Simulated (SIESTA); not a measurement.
Converging the SCF threshold: ZnO (P3m1, 4 atoms in the cell)

```
ZnO
1.0
    1.62987    -2.82303     0.00000
    1.62987     2.82303     0.00000
    0.00000     0.00000     5.22563
Zn O
2 2
Direct
  0.66667   0.33333   0.50957
  0.33333   0.66667   0.00000
  0.66667   0.33333   0.88200
  0.33333   0.66667   0.38200
```

Computed with GGA PBE, numerical atomic orbitals DZP, PseudoDojo PBE standard norm-conserving potentials (rewritten from UPF to PSML) (SIESTA 5.4.2).

Base settings: XC.functional = GGA; XC.authors = PBE; potentials = PseudoDojo PBE standard; PAO.BasisSize = DZP; PAO.EnergyShift = 0.005 Ry; MeshCutoff = 350 Ry; kgrid.MonkhorstPack = 4 4 2; OccupationFunction = FD; ElectronicTemperature = 232.09 K; MaxSCFIterations = 150.

In this ladder: SCF.DM.Tolerance = default; SCF.DM.Converge = false; SCF.H.Converge = false; SCF.FreeE.Converge = true.

The mesh stays at the base's, so the ladder's end is converged at best in this setting alone.

Only quantities that move along the ladder and can be compared are tabulated; the gap is left out on so coarse a mesh.

The starting cell has typed, rounded lattice constants, without a prior relaxation at this level. Its lattice was rescaled by up to half a per cent. One atom was moved a little off its site on purpose. Values carry the incompleteness of an atom-centred basis.

| SCF.FreeE.Tolerance | free energy less the last step's (meV/atom) | pressure (GPa) | largest difference of a force vector from the last step's (eV/Å) |
|---|---|---|---|
| 1.0E-01 eV | 64.65 | 1.95 | 0.037 |
| 1.0E-02 eV | 0.30 | 2.67 | 0.005 |
| 1.0E-03 eV | 0.07 | 2.79 | 0.001 |
| 1.0E-04 eV | 0.00 | 2.90 | 0.000 |
| 1.0E-05 eV | 0.00 | 2.90 | 0.000 |
| 1.0E-06 eV | 0.00 | 2.90 | 0.000 |
| 1.0E-07 eV | 0.00 | 2.90 | 0.000 |
| 1.0E-08 eV | 0.00 | 2.90 | 0.000 |
| 1.0E-10 eV | 0.00 | 2.90 | 0.000 |
| 1.0E-12 eV | 0.00 | 2.90 | 0.000 |

Coarsest SCF.FreeE.Tolerance that holds the forces within 0.02 eV/Å of the last step, with all finer ones: 1.0E-02 eV; the step before is off by 0.037 eV/Å.

Coarsest SCF.FreeE.Tolerance that holds the pressure within 0.5 GPa of the last step, with all finer ones: 1.0E-02 eV; the step before is off by 0.96 GPa.

Coarsest SCF.FreeE.Tolerance that holds the free energy within 0.5 meV/atom of the last step, with all finer ones: 1.0E-02 eV; the step before is off by 65 meV/atom.
